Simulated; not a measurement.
The band gap in a series of structures.

Cell A: a sheet of composition Cd2S4, 6 atoms, rectangular cell of 5.98 × 5.92 Å (35.4 Å²), symmetry P2₁/c, 1.5 Å thick under 16 Å of vacuum, in-plane vectors relaxed; planes from bottom to top: S2 | Cd2 | S2; a model cell; spin state with PBE: run without spin, k-point mesh 6×6×1.
```xyz
6
Lattice="5.9753 0.0000 0.0000 0.0000 5.9208 0.0000 0.0000 0.0000 17.2723" Properties=species:S:1:pos:R:3 pbc="T T T"
Cd     2.9876     0.0000     8.6361
Cd     0.0000     2.9604     8.6361
S      5.5246     5.3582     9.4101
S      0.4507     0.5626     7.8622
S      2.5369     3.5230     7.8622
S      3.4383     2.3978     9.4101
```

Cell B: a sheet of composition Cd2S4, 6 atoms, square cell of 5.46 Å (29.8 Å²), symmetry P-42₁m, 2.9 Å thick under 16 Å of vacuum, in-plane vectors relaxed; planes from bottom to top: S2 | Cd2 | S2; a model cell; spin state with PBE: run without spin, k-point mesh 6×6×1.
```
CELL_PARAMETERS angstrom
      5.45918     0.00000     0.00000
      0.00000     5.45918     0.00000
      0.00000     0.00000    18.55000
ATOMIC_POSITIONS crystal
  Cd 0.00000 0.00000 0.50000
  Cd 0.50000 0.50000 0.50000
  S  0.13651 0.63651 0.57890
  S  0.86349 0.36349 0.57890
  S  0.36349 0.13651 0.42110
  S  0.63651 0.86349 0.42110
```

Plane-wave PAW calculations with the program, its default PAW set, cutoff 420 eV, 500 eV for r2SCAN. The structures are at rest with PBE; other levels are single points on them. HSE06 runs on coarser k-point meshes, its gaps mended by the PBE difference between the two meshes. Neutral cells; Fermi-Dirac smearing of at most 0.05 eV in the solids, energies taken to zero width. The lattices are those relaxed with PBE, so at other levels the solids can be strained, which adds to the spread. The structures are the rest points that the relaxations reached, not proven lowest. The runs are scalar-relativistic, without spin-orbit coupling. A dispersion term ran beside these levels; it doesn't touch the electrons. Gaps are highest filled to lowest empty Kohn-Sham level on the run's k-point mesh, states of defects and surfaces included; edges off the mesh make the true gap smaller, and under 0.08 eV counts as none.

Q: What does r2SCAN give for the band gap of each cell (eV)?

A: 
```tsv
cell	r2SCAN
A	1.93
B	2.44
```

With r2SCAN the value of B exceeds that of A by 0.51 eV.

Q: And at the other levels?

A: 
```
cell   PBE  HSE06
----  ----  -----
A     1.57   2.48
B     2.10   3.15
```

With PBE the value of B exceeds that of A by 0.53 eV. With HSE06 the value of B exceeds that of A by 0.67 eV.
